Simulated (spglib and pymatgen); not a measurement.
Film: Dy2InNi2, P4/mbm (No. 127), a = b = 7.3335 Å, c = 3.5711 Å, α = β = γ = 90.00°.

Substrate: AlN, P6₃mc (No. 186), a = b = 3.1286 Å, c = 5.0170 Å, α = β = 90.00°, γ = 120.00°; face (110).

### Question
How well do low-index faces of Dy2InNi2 match AlN (110)? Give a small common cell within about 3 % in length and 1 % in angle.

### Answer
One answer among several that fit: lattice matching after Zur and McGill, cells up to 250 Å², about 3 % in length and 1 % in angle, strain as put on the film; geometry alone, chemistry at the interface ignored.

| film face | film meshes | substrate meshes | area (Å²) | side 1 (Å) | side 2 (Å) | angle (°) | strain 1 (%) | strain 2 (%) |
|---|---|---|---|---|---|---|---|---|
| (001) | none | – | – | – | – | – | – | – |
| (100) | 6 | 6 | 163.1 | 10.84 | 15.05 | 90.0 | +1.2 | +2.6 |
| (110) | none | – | – | – | – | – | – | – |
| (101) | 4 | 9 | 244.7 | 15.05 | 16.26 | 90.0 | +2.6 | -0.3 |

AlN: The structure is the DFT-relaxed one (GGA, GGA+U or r2SCAN) of Materials Project entry mp-661.

The structure is the DFT-relaxed one (GGA, GGA+U or r2SCAN) of Materials Project entry mp-1080118. Worked out with spglib and pymatgen to 0.01 Å.
